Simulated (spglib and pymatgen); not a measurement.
Space group Pm-3m (No. 221); a = b = c = 5.6731 Å, α = β = γ = 90.00°

```json
[
 {"atom": "Fe", "site": "8g", "symmetry": ".3m", "x": "0.2504", "y": "0.2504", "z": "0.2504"},
 {"atom": "Fe", "site": "1a", "symmetry": "m-3m", "x": "0.0000", "y": "0.0000", "z": "0.0000"},
 {"atom": "Co", "site": "3c", "symmetry": "4/mm.m", "x": "0.0000", "y": "0.5000", "z": "0.5000"},
 {"atom": "Co", "site": "3d", "symmetry": "4/mm.m", "x": "0.0000", "y": "0.0000", "z": "0.5000"},
 {"atom": "Co", "site": "1b", "symmetry": "m-3m", "x": "0.5000", "y": "0.5000", "z": "0.5000"}
]
```

### Question
How many optical modes are there at Γ, of which symmetry, and which show in IR and Raman spectra?

### Answer
Point group m-3m, 16 atoms in the primitive cell, 48 modes. Γ = A1g + Eg + T1g + 2T2g + A2u + Eu + 8T1u + 3T2u. Acoustic: T1u. IR active: 7T1u. Raman active: A1g + Eg + 2T2g. Silent: T1g + A2u + Eu + 3T2u. (Labels as in phonopy's character tables, standard setting.)

### Question
Which tensor components does the point group allow?

### Answer
```
Quantity                                                                               Result
------------------------  -------------------------------------------------------------------
Point group                                                                              m-3m
Centre of inversion                                                                       yes
Chiral (Sohncke) group                                                                     no
Spontaneous polarisation                                                            forbidden
Dielectric tensor                                       1 independent; non-zero ε11, ε22, ε33
Piezoelectric tensor                                                                 all zero
Elastic tensor            3 independent; non-zero C11, C12, C13, C22, C23, C33, C44, C55, C66
```

(Cartesian frame: a along x, b in the xy plane; Voigt indices.)

Structure: Materials Project mp-601842, relaxed with DFT. Worked out with spglib and pymatgen to 0.01 Å.
